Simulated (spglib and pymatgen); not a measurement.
# CdSnSb2 in I-42d

Space group I-42d (No. 122); a = b = 6.5715 Å, c = 12.9727 Å, α = β = γ = 90.00°

| atom | site | symmetry | x | y | z |
|---|---|---|---|---|---|
| Cd | 4a | -4.. | 0.0000 | 0.0000 | 0.0000 |
| Sn | 4b | -4.. | 0.0000 | 0.0000 | 0.5000 |
| Sb | 8d | .2. | 0.2482 | 0.2500 | 0.1250 |

Q: What layers does a cut along (101) meet, and what is the surface unit cell?

A: Surface mesh 6.571 Å × 7.979 Å, angle 114.3°, area 47.78 Å². The stacking repeats (up to a lateral shift) every 5.862 Å. Layers (atoms within 0.1 Å grouped), per mesh:

```json
[
 {"layer": "1", "height (Å)": "0.00", "atoms": "Sn", "gap to next (Å)": "0.73"},
 {"layer": "2", "height (Å)": "0.73", "atoms": "Sb", "gap to next (Å)": "0.73"},
 {"layer": "3", "height (Å)": "1.47", "atoms": "Sn", "gap to next (Å)": "0.74"},
 {"layer": "4", "height (Å)": "2.21", "atoms": "Sb", "gap to next (Å)": "0.72"},
 {"layer": "5", "height (Å)": "2.93", "atoms": "Cd", "gap to next (Å)": "0.73"},
 {"layer": "6", "height (Å)": "3.66", "atoms": "Sb", "gap to next (Å)": "0.73"},
 {"layer": "7", "height (Å)": "4.40", "atoms": "Cd", "gap to next (Å)": "0.72"},
 {"layer": "8", "height (Å)": "5.12", "atoms": "Sb", "gap to next (Å)": "0.74"}
]
```

Coordinates from mp-10063 of the Materials Project (computed, not measured). By spglib and pymatgen, symprec 0.01 Å.
